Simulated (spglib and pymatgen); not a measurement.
**DyAgTe2: one structure**

```yaml
crystal:
  lattice:
    - [7.14201, 0.00000, 0.00000]
    - [0.00000, 7.14201, 0.00000]
    - [0.00000, 0.00000, 4.67198]
  atoms:
    - { symbol: Dy, position: [0.00000, 0.50000, 0.20299] }
    - { symbol: Dy, position: [0.50000, 0.00000, 0.79701] }
    - { symbol: Ag, position: [0.00000, 0.00000, 0.00000] }
    - { symbol: Ag, position: [0.50000, 0.50000, 0.00000] }
    - { symbol: Te, position: [0.29837, 0.20163, 0.28307] }
    - { symbol: Te, position: [0.20163, 0.70163, 0.71693] }
    - { symbol: Te, position: [0.70163, 0.79837, 0.28307] }
    - { symbol: Te, position: [0.79837, 0.29837, 0.71693] }
```

Give the reciprocal lattice vectors (with 2π) and the volume of the Brillouin zone.

rows in 1/Å:
```
0.8798  0.0000  0.0000
0.0000  0.8798  0.0000
0.0000  0.0000  1.3449
```

Zone volume 1.041 Å⁻³.

How many irreducible k-points remain of a Γ-centred 6×6×10 mesh, with time reversal?

60 of 360.

Structure: Materials Project mp-4024, relaxed with DFT. (spglib and pymatgen; tolerance 0.01 Å.)
